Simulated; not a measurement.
HCl5Si2, charge +1, doublet, geometry from GFN2-xTB (a state made from the parent by changing its charge; the spin is typed, not shown lowest). Base run: PBE/3-21G.

Here is a job for the program.
Input for the program:
```yaml
crystal:
  periodic: [false, false, false]
  atoms:
    - {symbol: Cl, position_ang: [1.79177327, -1.98494557, 0.64278414]}
    - {symbol: Si, position_ang: [1.58922965, -0.26487060, -0.29501279]}
    - {symbol: Cl, position_ang: [2.33530489, 1.32988122, 0.58775980]}
    - {symbol: Si, position_ang: [-1.11758179, 0.17903862, -0.23807419]}
    - {symbol: Cl, position_ang: [-1.51182943, 0.23555507, 1.70289025]}
    - {symbol: Cl, position_ang: [-1.28285280, 1.90810671, -1.18913564]}
    - {symbol: Cl, position_ang: [-1.82382338, -1.39935627, -1.20312081]}
    - {symbol: H, position_ang: [1.75119653, -0.31545246, -1.73680415]}
basis:
  gaussian:
    orbitals: 3-21G.json
hamiltonian:
  xc: pbe
total_charge: 1
magnetization: {spin_polarized: true, initial_magnetization: 1}
```
The basis file holds 3-21G in the JSON format of the Basis Set Exchange.

The base run was repeated with changes; each row names its change, and settings that it needs were set with it.

| change | basis functions | E (Eh) | core-seconds (rough) |
|---|---|---|---|
| base | 93 | -2864.95105 | 3 |
| basis = STO-3G | 64 | -2847.39724 | 2 |
| basis = pcseg-0 | 93 | -2875.71481 | 3 |
| basis = 6-31G | 93 | -2878.87634 | 4 |
| basis = pcseg-1 | 131 | -2879.15199 | 6 |
| basis = cc-pVDZ | 131 | -2879.26430 | 5 |
| basis = 6-31G* | 135 | -2879.12420 | 6 |
| basis = def2-SVPD | 191 | -2878.38307 | 10 |
| basis = 6-311G** | 195 | -2879.31161 | 7 |
| basis = aug-cc-pVDZ | 198 | -2879.28102 | 10 |
| basis = pc-2 | 252 | -2879.42903 | 10 |
| basis = cc-pV(T+d)Z | 287 | -2879.40947 | 10 |
| basis = def2-TZVPD | 325 | -2879.37087 | 20 |

Totals compare only among sets that treat the same electrons; sets with core potentials leave the core out.
